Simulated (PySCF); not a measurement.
Gas-phase reaction: GeCl₄ + GeH₂Cl₂ → 2 H + 2 GeCl₃

Computed with PySCF and rigid-rotor harmonic-oscillator thermochemistry at 1 bar. † marks an energy on the PBE0/def2-TZVP geometry and frequencies; other levels use their own. 6-31G* has spherical d functions here. Open shells (unrestricted): H (multiplicity 2), GeCl₃ (multiplicity 2); the rest are closed-shell singlets. B3LYP is the form with VWN-RPA correlation. Ge: all electrons, no relativistic terms. GeCl₃: computed as isolated molecules; such fragments, hydroxides, amides, oligomers or adducts are transient or little studied in the gas.

PBE/def2-SVP gives ΔH°(298 K) = 603 kJ.

What do ωB97M-V/def2-TZVP†, B3LYP/6-31G*, PBE0/def2-QZVP† give?

ωB97M-V/def2-TZVP†: 659 kJ; B3LYP/6-31G*: 617 kJ; PBE0/def2-QZVP†: 628 kJ. For scale, ΔH°(298 K) is 603 kJ at this level, 659 kJ at ωB97M-V/def2-TZVP†, and runs from 514 to 686 kJ over the 19 levels computed († marks an energy on the PBE0/def2-TZVP geometry).
